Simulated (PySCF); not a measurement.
Gas-phase reaction: 2 CHF2 = 4 F + C2H2 (acetylene)

Energies from PySCF, thermal terms from the rigid-rotor harmonic-oscillator model, ideal gas at 1 bar. † marks an energy on the PBE0/def2-TZVP geometry and frequencies; other levels use their own. CCSD(T) freezes the core. Open shells (unrestricted): CHF2 (multiplicity 2), F (multiplicity 2); the rest are closed-shell singlets. Spin-orbit splitting is ignored; it lowers the true energy and changes the entropy of F. CHF2: computed as isolated molecules; such fragments, hydroxides, amides, oligomers or adducts are transient or little studied in the gas. CCSD(T) isn't extrapolated to the basis-set limit.

CCSD(T)/def2-SVP† gives ΔH°(298 K) = 966 kJ.

### Question
What do LDA/def2-TZVP†, ωB97M-V/def2-TZVP†, PBE0/def2-TZVP give?

### Answer
LDA/def2-TZVP†: 1439 kJ; ωB97M-V/def2-TZVP†: 1052 kJ; PBE0/def2-TZVP: 1076 kJ. For scale, ΔH°(298 K) is 966 kJ at this level, 1052 kJ at ωB97M-V/def2-TZVP†, and runs from 635 to 1439 kJ over the 20 levels computed.
